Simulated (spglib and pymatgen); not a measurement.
## HoFeC$_{2}$ in Amm2

Space group Amm2 (No. 38); a = 3.576 Å, b = 4.519 Å, c = 5.956 Å, α = β = γ = 90.00°

```
atom  site  symmetry       x       y       z
----  ----  --------  ------  ------  ------
Ho      2a       mm2  0.0000  0.0000  0.0082
Fe      2b       mm2  0.5000  0.5000  0.1082
C       4e       m..  0.5000  0.1558  0.2993
```

In the conventional cell, repeated periodically, the Ho atom at (0.0000, 0.0000, 0.0082) of the first cell is removed; no atom relaxes.

Question: Give the symmetry of the changed crystal and its independent sites.

Answer: Orthorhombic, point group mm2 (order 4, from 4), Pearson symbol oP7. Geometry alone; nothing is said of energy. Sites in one of the equivalent settings:

Space group Pmm2 (No. 25); a = 3.576 Å, b = 4.519 Å, c = 5.956 Å, α = 90.00°, β = 90.00°, γ = 90.00°

```csv
atom,site,symmetry,x,y,z
Ho,1b,mm2,0.0000,0.5000,0.5082
Fe,1d,mm2,0.5000,0.5000,0.1082
C,2h,m..,0.5000,0.3442,0.7993
Fe,1c,mm2,0.5000,0.0000,0.6082
C,2h,m..,0.5000,0.1558,0.2993
```

Structure: Materials Project mp-1018052, relaxed with DFT. Analysis: spglib and pymatgen, 0.01 Å.
